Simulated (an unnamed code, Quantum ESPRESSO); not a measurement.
**Code comparison for NaWO₃ (P1, 5 atoms in the cell)**

Self-consistent single point.

```
CELL_PARAMETERS angstrom
      3.96959     0.00000     0.00000
      0.00000     3.96959     0.00000
      0.00000     0.00000     3.96959
ATOMIC_POSITIONS crystal
  Na 0.50322 0.49102 0.50835
  W  0.98637 0.00474 0.00410
  O  0.49791 0.01160 0.99268
  O  0.99860 0.49934 0.99763
  O  0.01391 0.99330 0.49723
```
Moments meant for the start (each program seeds them in its own way; μB, in the order of the atoms Na W O O O): 0.0 1.0 0.0 0.0 0.0.

Shared settings, as the unnamed code writes them: kpoints.mp_grid.grid = 6 6 6; scf.occupations.method = gaussian; scf.occupations.width = 0.0147 Ry. Potentials and cutoffs stand in the table.

```tsv
code	model	pressure (GPa)	largest force (eV/Å)	cutoff
Quantum ESPRESSO	LDA (PZ), GBRV 1.5 ultrasoft (LDA) pseudopotentials	-17.49	1.265	40 Ry
unnamed code	LDA (PW92), PAW files made with PBE	-18.46	1.200	default
```

Size of the force on each atom (eV/Å): Sizes of forces hide their directions.

| code | Na1 | W2 | O3 | O4 | O5 |
|---|---|---|---|---|---|
| Quantum ESPRESSO | 0.101 | 1.265 | 0.323 | 0.408 | 0.743 |
| unnamed code | 0.101 | 1.200 | 0.327 | 0.395 | 0.751 |

On the unnamed code's run: spin-orbit coupling is off. The starting moments vanished: the run ended non-magnetic. The program warned that a starting moment was not kept.

The spread over the programs that give each value: pressure within 0.97 GPa; largest force within 0.065 eV/Å.

The unnamed code's pressure is given at a fixed set of plane waves, as the other plane-wave codes print theirs; with its correction for the finite basis it is -17.97 GPa (the shift of 0.49 GPa shows how far the cutoff is from converged). The same LDA comes in different parametrisations, which differ slightly.

On the base mesh (4 4 4) the same programs gave: the unnamed code pressure -17.78 GPa; Quantum ESPRESSO pressure -16.81 GPa.

The values differ from the base mesh's, so the mesh still matters here: the table compares the programs at equal settings.

The starting cell comes from a database of computed structures (which also holds hypothetical and non-ambient phases and stackings), without a prior relaxation at this level. Its atoms were displaced at random from the sites of space group no. 221.

Keys are those of the unnamed code.
